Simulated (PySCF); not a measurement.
Gas-phase reaction: HSiNH₂ + Si₂H₆ ⇌ trisilylamine

Computed with PySCF and rigid-rotor harmonic-oscillator thermochemistry at 1 bar. † marks an energy on the PBE0/def2-TZVP geometry and frequencies; other levels use their own. MP2 freezes the core. All species are closed-shell singlets. HSiNH₂: computed as isolated molecules; such fragments, hydroxides, amides, oligomers or adducts are transient or little studied in the gas. MP2 isn't extrapolated to the basis-set limit; its ΔH°(298 K) is -268.0 kJ in def2-SVP and -288.1 kJ in def2-TZVPP. The harmonic model lacks anharmonicity and excited electronic states, which grow with temperature; levels with a mode under 35 cm⁻¹ are left out. Internal rotation in HSiNH₂, Si₂H₆, trisilylamine is treated as a harmonic vibration of one conformer, which makes the entropy rough.

ΔH° and ΔS° at 298 K: BLYP/def2-TZVP† -209 kJ, -153 J/K; MP2/def2-SVP† -268 kJ, -153 J/K; PBE/def2-SVP -207 kJ, -144 J/K; r2SCAN/def2-TZVP† -266 kJ, -153 J/K; LDA/def2-TZVP† -257 kJ, -153 J/K.

Question: With the heat capacities included, give log10 K (1 bar) at 500, 600, 1200, 1400, 1800 K from BLYP/def2-TZVP†, MP2/def2-SVP†, PBE/def2-SVP, r2SCAN/def2-TZVP†, LDA/def2-TZVP†.

Answer: 
```
T (K)  BLYP/def2-TZVP†  MP2/def2-SVP†  PBE/def2-SVP  r2SCAN/def2-TZVP†  LDA/def2-TZVP†
-----  ---------------  -------------  ------------  -----------------  --------------
500               13.9           20.0          14.1               19.8            18.9
600               10.3           15.4          10.5               15.2            14.4
1200               1.4            3.9           1.8                3.9             3.5
1400               0.2            2.3           0.6                2.3             1.9
1800              -1.4            0.3          -1.0                0.2             0.0
```
